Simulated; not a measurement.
# Gaps and decay in BeTe/ZnSe stacks, part 4 of 5

Wanted: band edges and complex bands along the stacking of BeTe/ZnSe. The crystals are BeTe zinc blende(111) and ZnSe zinc blende(111), on a common net of side 4.002 Å (+0.0 % and -1.4 % against typed lattice constants near PBE's). Layer spacings come from each crystal relaxed along the normal on that net, and the joins take bond lengths estimated from both crystals. The stacks are then relaxed. The first steps treat the bulk crystals alone.

PBE DFT, plane waves, PAW files (the session's first sound run).

So far, gap on path (eV): step 3 (the bulk crystal and its band edges, strain -0.0001, crystal BeTe zinc …) 2.02; step 5 (band edges, strain -0.014, crystal ZnSe zinc blende(111)) 1.17; step 7 (band edges of the superlattice, atomic layers of each crystal 6×2) 1.78.

## (10) Band edges of the superlattice, atomic layers of each crystal 8×8

Another period, with its own band edges.

The input, input.yaml:

```yaml
crystal:
  lattice:
    - [4.002, 0.0, 0.0]
    - [-2.001, 3.4658336659, 0.0]
    - [-2.001, 1.1552778886, 26.428439282]
  atoms:
    - { symbol: Te, position: [-3.36933e-05, 3.36933e-05, -0.0001021331] }
    - { symbol: Be, position: [0.3435602897, 0.6564397103, 0.0306797574] }
    - { symbol: Te, position: [0.3745271931, 0.6254728069, 0.1235813007] }
    - { symbol: Be, position: [0.7182083252, 0.2817916748, 0.1546247177] }
    - { symbol: Te, position: [0.7491358977, 0.2508641023, 0.2474076848] }
    - { symbol: Be, position: [0.0928204744, -0.0928204744, 0.2784613756] }
    - { symbol: Te, position: [0.1237388467, -0.1237388467, 0.3712171292] }
    - { symbol: Be, position: [0.4675297209, 0.5324702791, 0.4025897664] }
    - { symbol: Se, position: [0.4956714315, 0.5043285685, 0.4870152353] }
    - { symbol: Zn, position: [0.8398615568, 0.1601384432, 0.5195856879] }
    - { symbol: Se, position: [0.8711063113, 0.1288936887, 0.613319375] }
    - { symbol: Zn, position: [0.2153081855, -0.2153081855, 0.6459250037] }
    - { symbol: Se, position: [0.2465663511, -0.2465663511, 0.7396990279] }
    - { symbol: Zn, position: [0.5907545162, 0.4092454838, 0.7722635229] }
    - { symbol: Se, position: [0.6220275333, 0.3779724667, 0.8660819929] }
    - { symbol: Zn, position: [0.9663250668, 0.0336749332, 0.8989745769] }
kpoints:
  mp_grid: { grid: [8, 8, 2] }
  band_path: { path: [VBM, CBM], npoints: 24 }
scf:
  occupations: { method: fixed }
  max_iter: 120
hamiltonian:
  xc: pbe
output:
  eigenvalues: true
  write_potential: true
  write_density: true
  volumetric_format: npy
```

Launch:

```bash
> dft run input.yaml --threads 4 --pin off --max-ram 10240MiB --backend cpu --events-out ev --progress --plain --runs-dir out
```

Numbers of over 12 decimals in the logs are rounded to 6 here.

What it wrote:

```text
Warning: the atoms were moved onto the symmetric positions of the space group found under crystal.symmetry.tolerance 1.0e-5 (fractional; no operation is sought that the atoms, as they stand in a round, miss by more than twice it, and no atom is moved by as much as it), and the run uses the moved positions. Before a round's move an operation carried an atom to 4.45e-6 Å from where it should land, the largest such dist [...]
[...]
Crystal: 16 atoms, lattice volume = 366.569 Å³
Basis set: ecut = 420 eV, 7217 PW (Γ)
Bands: 111, of which v1, the nominal top of the filled ones, is band 92 counted from 1 (91 counted from 0)
Symmetry: 2 space group operations
k-points: 42 of 128 (time reversal used)
[...]
SCF iter   1: F=—  HF=-63452.009007 eV  |F-HF|=—  |Δ(HF+E_count)|=         —  Δρ=1.05e-3  dr2=1.12e-1  ethr=1.77e-3  ⟨swp⟩=5.4  Hψ=16306  notcnv=0  defer=660
[...]
SCF iter   8: F=-63451.989373 eV  HF=-63451.989372 eV  |F-HF|=9.30e-8  |Δ(HF+E_count)|=   7.13e-7  Δρ=3.82e-6  dr2=6.72e-8  ethr=5.43e-11  ⟨swp⟩=12.3  Hψ=27003  notcnv=0
SCF 1 converged in 8 iterations: F = -63451.989373 eV  dr2 = 6.72e-8
[...]
SCF converged after 8 iterations
Free energy (F): -63451.989373 eV
[...]
Internal energy: -63451.989373 eV  (E = F + TS)
E sigma→0 (E₀):  -63451.989373 eV
Fermi energy:    7.080100 eV
[...]
--- Band table (eV; the first three rows and the last of 42) ---
  k-point 0: bands = [... 88 lower, 6.8148, 6.8245, 7.0801, 7.0801, 8.3444, 9.1615, 9.3058, 9.3473, ... 15 higher]
  k-point 1: bands = [... 88 lower, 6.8259, 6.8259, 7.0782, 7.0782, 8.4752, 9.0584, 9.3163, 9.3625, ... 15 higher]
  k-point 2: bands = [... 88 lower, 6.4005, 6.6228, 6.7186, 6.9001, 9.0838, 9.7027, 10.0325, 10.0938, ... 15 higher]
  k-point 41: bands = [... 88 lower, 5.5523, 5.7672, 5.7804, 5.9818, 9.3650, 9.4098, 9.5931, 9.8736, ... 15 higher]
```

The job ended after 4.3 min (4 threads of AMD EPYC 7R43, shared host; peak memory 2.1 GiB; 17 min of CPU time).

Numbers from this step:

| Quantity | Value |
| --- | --- |
| free energy | -63451.9894 eV |
| gap on the k-mesh | 1.264 eV |
| gap on path | 1.264 eV, by band count; negative where bands overlap |

Levels at VBM (eV): -6.95, -6.95, -6.95, -6.92, -6.92, -6.90, -6.89, -6.89, -6.86, -6.86, -6.79, -6.63, -6.63, -6.60, -6.60, -6.59, -6.59, -6.59, -6.57, -6.57, -5.54, -4.89, -4.82, -3.45, -3.37, -1.66, -1.56, -1.26, -1.26, -1.10, -1.10, -0.97, -0.96, -0.80, -0.80, -0.68, -0.68, -0.50, -0.50, -0.27.

The searched edges give 1.26 eV, as on the mesh.

Between step 7 and this run (16 atoms and atomic layers of each crystal 8×8) the value for the gap on path moves from 1.78 eV to 1.26 eV.

## (11) Minibands and complex bands along the stacking, atomic layers of each crystal 8×8

This step: PBE DFT, plane waves, PAW files; complex bands by layer matching along the plane's normal.

The whole cell is now the period, so open channels are minibands and Im kz is the decay through the stack.

Changes to input.yaml since step 10:

```diff
@@ -24,3 +24,2 @@
   mp_grid: { grid: [8, 8, 2] }
-  band_path: { path: [VBM, CBM], npoints: 24 }
 scf:
@@ -32,4 +31,6 @@
   eigenvalues: true
-  write_potential: true
-  write_density: true
-  volumetric_format: npy
+  transmission:
+    leads: [[0, 0]]
+    kpoints: [[0.0, 0.0], [0.5, 0.0]]
+    e_range: [-1.5, 2.76]
+    de: 0.06
```

What it wrote:

```text
[...]
Crystal: 16 atoms, lattice volume = 366.569 Å³
Basis set: ecut = 420 eV, 7217 PW (Γ)
Bands: 111, of which v1, the nominal top of the filled ones, is band 92 counted from 1 (91 counted from 0)
Symmetry: 2 space group operations
k-points: 42 of 128 (time reversal used)
[...]
SCF iter   1: F=—  HF=-63452.009007 eV  |F-HF|=—  |Δ(HF+E_count)|=         —  Δρ=1.05e-3  dr2=1.12e-1  ethr=1.77e-3  ⟨swp⟩=5.4  Hψ=16306  notcnv=0  defer=660
[...]
SCF iter   8: F=-63451.989373 eV  HF=-63451.989372 eV  |F-HF|=9.30e-8  |Δ(HF+E_count)|=   7.13e-7  Δρ=3.82e-6  dr2=6.72e-8  ethr=5.43e-11  ⟨swp⟩=12.3  Hψ=27003  notcnv=0
SCF 1 converged in 8 iterations: F = -63451.989373 eV  dr2 = 6.72e-8
[...]
transmission: 33 of 66 steps passed
transmission: 66 of 66 steps passed
SCF converged after 8 iterations
Free energy (F): -63451.989373 eV
[...]
Internal energy: -63451.989373 eV  (E = F + TS)
E sigma→0 (E₀):  -63451.989373 eV
Fermi energy:    7.080100 eV
[...]
--- Band table (eV; the first three rows and the last of 42) ---
  k-point 0: bands = [... 88 lower, 6.8148, 6.8245, 7.0801, 7.0801, 8.3444, 9.1615, 9.3058, 9.3473, ... 15 higher]
  k-point 1: bands = [... 88 lower, 6.8259, 6.8259, 7.0782, 7.0782, 8.4752, 9.0584, 9.3163, 9.3625, ... 15 higher]
  k-point 2: bands = [... 88 lower, 6.4005, 6.6228, 6.7186, 6.9001, 9.0838, 9.7027, 10.0325, 10.0938, ... 15 higher]
  k-point 41: bands = [... 88 lower, 5.5523, 5.7672, 5.7804, 5.9818, 9.3650, 9.4098, 9.5931, 9.8736, ... 15 higher]
--- Transmission ---
  basis      : 121 plane waves across, 33 finite elements along
  points     : 2, as listed
[...]
channels       : 0.000000e0 a spin
[...]
slowest decay  : 0.1044 /Å at (0.0000, 0.0000)
```

Wall time 96 s (4 threads); peak memory 1.8 GiB; 6.1 min of CPU time.

Numbers from this step:

| Quantity | Value |
| --- | --- |
| decay constant at the filling level, zone centre | 0.1044 Å⁻¹ |
| decay constant at the filling level, slowest listed point | 0.1044 Å⁻¹ |

Lower lead, k parallel (0, 0); values up to 0.68191 1/Å, a degenerate pair printed once or twice; energies at which all values exceed this have no row. Table of Im kz of the slowest decaying states by energy, zero at the highest filled level on the SCF mesh:

```
energy (eV)  decay 1 (Å⁻¹)  decay 2 (Å⁻¹)  decay 3 (Å⁻¹)  decay 4 (Å⁻¹)
    -1.5000          0.399              -              -              -
    -1.2600          0.111              -              -              -
    -1.0200         0.0854         0.0854              -              -
    -0.7800         0.0197         0.0371         0.0371              -
    -0.4800         0.0481              -              -              -
    -0.2400         0.0201         0.0774         0.0774              -
     0.0000         0.0116         0.0130         0.0749              -
     0.2400         0.0953          0.296              -              -
     0.4800          0.104          0.359              -              -
     0.7200          0.103          0.398              -              -
     1.0200         0.0851          0.429              -              -
     1.2600         0.0138          0.445              -              -
     1.5000         0.0563          0.454              -              -
     1.7400         0.0727          0.457              -              -
     1.9800          0.456              -              -              -
     2.2200         0.0329          0.451          0.451          0.509
     2.5200          0.187          0.438          0.460              -
     2.7600          0.200          0.415          0.423              -
```

Lower lead, k parallel (0.5, 0); values up to 0.68191 1/Å, a degenerate pair printed once or twice; energies at which all values exceed this have no row. Table of Im kz of the slowest decaying states by energy, zero at the highest filled level on the SCF mesh:

```
energy (eV)  decay 1 (Å⁻¹)  decay 2 (Å⁻¹)  decay 3 (Å⁻¹)  decay 4 (Å⁻¹)
      -1.50         0.0211          0.282              -              -
      -1.32         0.0215          0.292              -              -
      -1.14         0.0517         0.0853          0.299              -
      -0.96          0.115          0.181          0.305              -
      -0.84          0.138          0.232          0.307              -
      -0.66          0.164          0.284          0.310              -
      -0.48          0.182          0.310          0.322              -
      -0.30          0.196          0.310          0.351              -
      -0.12          0.206          0.308          0.374              -
       0.00          0.211          0.305          0.386              -
       0.06          0.213          0.304          0.392              -
       0.18          0.216          0.301          0.402              -
       0.36          0.220          0.295          0.415              -
       0.54          0.221          0.288          0.425              -
       0.72          0.219          0.279          0.432              -
       0.90          0.216          0.269          0.438              -
       1.08          0.211          0.257          0.442              -
       1.20          0.206          0.248          0.444          0.656
       1.38          0.196          0.232          0.445          0.616
       1.56          0.184          0.214          0.445          0.572
       1.74          0.167          0.190          0.444          0.525
       1.92          0.145          0.160          0.441          0.473
       2.10          0.111          0.415          0.437              -
       2.22         0.0407         0.0617          0.372          0.434
       2.40         0.0528         0.0674          0.297          0.428
       2.58         0.0819          0.213          0.421              -
       2.76         0.0696          0.128          0.413              -
```

At the listed wavevectors the last open channel is at -0.30 eV and the next at +1.32 eV on the grid, wider than the gap, since narrow bands can fall between grid energies. At +0.66 eV, the grid energy nearest the filling level (the middle of the gap on the SCF mesh), the slowest state at the listed wavevectors decays with κ = 0.104 Å⁻¹, its amplitude falling by e over 9.6 Å.

## (12) Relaxing the interfaces, stack BeTe 4 / ZnSe 4, atomic layers of each crystal 4×4

This step: PBE DFT, plane waves, PAW files.

System of this step: BeTe (4) / ZnSe (4). The cell holds 8 atoms: 2 Te, 2 Be, 2 Se and 2 Zn. Its edges and angles: a = 4.002 Å, b = 4.002 Å, c = 13.415 Å, α = 98.6°, β = 81.4°, γ = 120.0°. Regions: 0: BeTe, 4 atoms (2 Te and 2 Be); 1: ZnSe, 4 atoms (2 Se and 2 Zn). The structure's axis is c.

The stack is relaxed at a fixed cell, since the spacings at the joins were only estimated. The total length stays as laid.

The input, input.yaml:

```yaml
crystal:
  lattice:
    - [4.002, 0.0, 0.0]
    - [-2.001, 3.4658336659, 0.0]
    - [2.001, -1.1552778886, 13.214219641]
  atoms:
    - { symbol: Te, position: [0.0, 0.0, 0.0] }
    - { symbol: Be, position: [0.3126869453, 0.6873130547, 0.061939164] }
    - { symbol: Te, position: [0.2508288252, 0.7491711748, 0.2475135244] }
    - { symbol: Be, position: [0.5635157705, 0.4364842295, 0.3094526884] }
    - { symbol: Se, position: [0.5068824772, 0.4931175228, 0.4793525684] }
    - { symbol: Zn, position: [-0.1814387269, 0.1814387269, 0.5443161807] }
    - { symbol: Se, position: [-0.243946348, 0.243946348, 0.731839044] }
    - { symbol: Zn, position: [0.0677324479, 0.9322675521, 0.7968026563] }
kpoints:
  mp_grid: { grid: [8, 8, 2] }
scf:
  occupations: { method: fixed }
  max_iter: 120
hamiltonian:
  xc: pbe
output:
  eigenvalues: false
  forces: true
relax:
  f_tol: 0.02
  max_steps: 40
```

What it wrote:

```text
[...]
Crystal: 8 atoms, lattice volume = 183.285 Å³
Basis set: ecut = 420 eV, 3597 PW (Γ), exchange–correlation on 54×54×180 points (8 copies of the dense FFT grid, shifted against one another)
Bands: 56, of which v1, the nominal top of the filled ones, is band 46 counted from 1 (45 counted from 0)
Symmetry: 2 space group operations
k-points: 42 of 128 (time reversal used)
[...]
atoms:
    - { symbol: Te, position: [0.000108704, -0.000108704, -0.000358874] }
    - { symbol: Be, position: [0.312849, 0.687151, 0.061418] }
    - { symbol: Te, position: [0.250971, 0.749029, 0.247038] }
    - { symbol: Be, position: [0.563289, 0.436711, 0.310093] }
    - { symbol: Se, position: [0.507018, 0.492982, 0.478968] }
    - { symbol: Zn, position: [-0.181459, 0.181459, 0.544403] }
    - { symbol: Se, position: [-0.243904, 0.243904, 0.731770] }
    - { symbol: Zn, position: [0.067390, 0.932610, 0.797885] }
[...]
[key lines of the parts left out:]
SCF converged after 6 iterations
Free energy (F): -31726.035571 eV
Fermi energy:    7.022752 eV
```

The job ended after 27 s (4 threads; peak memory 0.74 GiB; 1.7 min of CPU time).

Step by step:

```
step  energy less that of the first step (eV)  largest force component (eV/Å)
   1                                   0.0000                          0.1089
   2                                  -0.0007                          0.0643
   3                                  -0.0016                          0.0353
   4                                  -0.0018                          0.0047
```

The atoms that moved most (Å):

```
atom     dx     dy      dz  length
 Zn8  0.000  0.000   0.014   0.014
 Be4  0.000  0.000   0.008   0.008
 Be2  0.000  0.000  -0.007   0.007
 Te3  0.000  0.000  -0.006   0.006
 Se5  0.000  0.000  -0.005   0.005
```

The largest force component on a free atom ends at 0.0047 eV/Å.

## (13) Band edges of the superlattice, atomic layers of each crystal 4×4

Another period, with its own band edges.

The input, input.yaml:

```yaml
crystal:
  lattice:
    - [4.002, 0.0, 0.0]
    - [-2.001, 3.4658336659, 0.0]
    - [2.001, -1.1552778886, 13.214219641]
  atoms:
    - { symbol: Te, position: [0.0001087043, -0.0001087043, -0.0003588736] }
    - { symbol: Be, position: [0.3128493695, 0.6871506305, 0.0614175872] }
    - { symbol: Te, position: [0.2509707511, 0.7490292489, 0.247037945] }
    - { symbol: Be, position: [0.5632885386, 0.4367114614, 0.3100932782] }
    - { symbol: Se, position: [0.5070178979, 0.4929821021, 0.4789678561] }
    - { symbol: Zn, position: [-0.1814594394, 0.1814594394, 0.5444027683] }
    - { symbol: Se, position: [-0.2439039375, 0.2439039375, 0.731770047] }
    - { symbol: Zn, position: [0.0673895068, 0.9326104932, 0.7978852181] }
kpoints:
  mp_grid: { grid: [8, 8, 2] }
  band_path: { path: [VBM, CBM], npoints: 24 }
scf:
  occupations: { method: fixed }
  max_iter: 120
hamiltonian:
  xc: pbe
output:
  eigenvalues: true
  write_potential: true
  write_density: true
  volumetric_format: npy
```

What it wrote:

```text
[...]
Crystal: 8 atoms, lattice volume = 183.285 Å³
Basis set: ecut = 420 eV, 3597 PW (Γ)
Bands: 56, of which v1, the nominal top of the filled ones, is band 46 counted from 1 (45 counted from 0)
Symmetry: 2 space group operations
[...]
k-points: 42 of 128 (time reversal used)
[...]
--- Band table (eV; the first three rows and the last of 42) ---
  k-point 0: bands = [... 42 lower, 6.4134, 6.7515, 7.0228, 7.0228, 8.4764, 9.3596, 10.4123, 10.6559, ... 6 higher]
  k-point 1: bands = [... 42 lower, 6.5630, 6.5630, 6.9684, 6.9684, 9.0719, 9.2577, 10.4039, 10.7057, ... 6 higher]
  k-point 2: bands = [... 42 lower, 6.0637, 6.3328, 6.6535, 6.8007, 9.2128, 10.0621, 10.7344, 10.9405, ... 6 higher]
  k-point 41: bands = [... 42 lower, 5.0381, 5.3198, 5.5303, 5.8411, 9.6069, 9.8968, 9.9377, 10.3694, ... 6 higher]
[key lines of the parts left out:]
SCF converged after 8 iterations
Free energy (F): -31726.035745 eV
Fermi energy:    7.022789 eV
```

Wall time 51 s (4 threads); peak memory 0.83 GiB; 3.3 min of CPU time.

Levels at VBM (eV): -6.87, -6.87, -6.87, -6.82, -6.82, -6.61, -6.55, -6.55, -6.54, -6.54, -5.48, -3.44, -3.32, -1.19, -1.19, -0.75, -0.75, -0.61, -0.61, -0.27, 0.00, 0.00, 1.45, 2.34, 3.39, 3.63, 4.16, 4.16, 4.66, 4.73, 4.73, 5.82.

The searched edges give 1.45 eV, as on the mesh.

Between step 7 and this run (BeTe (4) / ZnSe (4) and atomic layers of each crystal 4×4) the value for the gap on path moves from 1.78 eV to 1.45 eV.

## (14) Minibands and complex bands along the stacking, atomic layers of each crystal 4×4

This step: PBE DFT, plane waves, PAW files; complex bands by layer matching along the plane's normal.

The whole cell is now the period, so open channels are minibands and Im kz is the decay through the stack.

Changes to input.yaml since step 13:

```diff
@@ -16,3 +16,2 @@
   mp_grid: { grid: [8, 8, 2] }
-  band_path: { path: [VBM, CBM], npoints: 24 }
 scf:
@@ -24,4 +23,6 @@
   eigenvalues: true
-  write_potential: true
-  write_density: true
-  volumetric_format: npy
+  transmission:
+    leads: [[0, 0]]
+    kpoints: [[0.0, 0.0], [0.5, 0.0]]
+    e_range: [-1.5, 2.95]
+    de: 0.06
```

What it wrote:

```text
[...]
Crystal: 8 atoms, lattice volume = 183.285 Å³
Basis set: ecut = 420 eV, 3597 PW (Γ)
Bands: 56, of which v1, the nominal top of the filled ones, is band 46 counted from 1 (45 counted from 0)
Symmetry: 2 space group operations
[...]
k-points: 42 of 128 (time reversal used)
[...]
k-point 2: bands = [... 42 lower, 6.0637, 6.3328, 6.6535, 6.8007, 9.2128, 10.0621, 10.7344, 10.9405, ... 6 higher]
  k-point 41: bands = [... 42 lower, 5.0381, 5.3198, 5.5303, 5.8411, 9.6069, 9.8968, 9.9377, 10.3694, ... 6 higher]
--- Transmission ---
  basis      : 121 plane waves across, 17 finite elements along
  points     : 2, as listed
[...]
channels       : 0.000000e0 a spin
[...]
slowest decay  : 0.1104 /Å at (0.0000, 0.0000)
[key lines of the parts left out:]
SCF converged after 8 iterations
Free energy (F): -31726.035745 eV
Fermi energy:    7.022789 eV
```

Wall time 22 s (4 threads); peak memory 0.81 GiB.

At the listed wavevectors the last open channel is at -0.30 eV and the next at +1.50 eV on the grid. At +0.72 eV, the grid energy nearest the filling level (the middle of the gap on the SCF mesh), the slowest state at the listed wavevectors decays with κ = 0.110 Å⁻¹, its amplitude falling by e over 9.1 Å.

(Part 4 of 5 ends here.)

[Logs are printed without paths, hosts, clocks, repeated set-up lines and the standing remarks that a program may print on its own settings, such as how far it seeks lower states.]

[Hosts, paths, dates, database ids (printed as entryN), source tags and the programs' standing remarks are cut or masked in the printed files.]
